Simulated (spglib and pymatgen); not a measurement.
# Na2SO4 structure problem

```cif
data_Na8O16S4
_chemical_formula_sum 'Na8 S4 O16'
_space_group_name_H-M_alt 'Cmcm'
_space_group_IT_number 63
_space_group_name_Hall '-C 2c 2'
_cell_length_a 5.56879
_cell_length_b 8.82799
_cell_length_c 6.90124
_cell_angle_alpha 90.000
_cell_angle_beta 90.000
_cell_angle_gamma 90.000
loop_
_atom_site_label
_atom_site_type_symbol
_atom_site_symmetry_multiplicity
_atom_site_Wyckoff_symbol
_atom_site_fract_x
_atom_site_fract_y
_atom_site_fract_z
_atom_site_occupancy
Na1 Na 4 c 0.00000 0.18971 0.75000 1
Na2 Na 4 b 0.00000 0.50000 0.00000 1
S1 S 4 c 0.00000 0.14996 0.25000 1
O1 O 8 f 0.00000 0.24595 0.07648 1
O2 O 8 g 0.21651 0.05136 0.25000 1
```

Problem. Which lines does a powder of this crystal give with Cu Kα1 radiation (λ = 1.54056 Å)?

Solution. Simulated powder pattern, Cu Kα1, λ = 1.54056 Å (kinematic, ideal powder, no thermal factors, no anomalous dispersion; the 30 strongest lines at most, above 1 %, up to 2θ = 90°):

```tsv
2θ (°)	I/Imax (%)	hkl
18.83	10	(110)
22.84	41	(111)
23.91	45	(021)
25.80	31	(002)
32.12	52	(200)
32.13	100	(112)
34.44	69	(130)
38.18	31	(220)
40.85	5.8	(040)
42.99	7.3	(041)
43.53	6.3	(132)
43.76	7.7	(113)
44.37	5.2	(023)
46.66	31	(222)
48.95	14	(042)
53.03	16	(004)
53.10	18	(133)
57.27	6.2	(312)
58.76	17	(330)
59.76	22	(242)
61.22	7.7	(152)
64.78	17	(134)
67.19	11	(400)
69.09	5.5	(153)
74.11	6.9	(261)
83.11	10	(334)
85.73	5.4	(263)
87.09	5.8	(353)
87.16	4.3	(116)
87.45	4.6	(442)
```

The structure is the DFT-relaxed one (GGA, GGA+U or r2SCAN) of Materials Project entry mp-3143. Worked out with spglib and pymatgen to 0.01 Å.
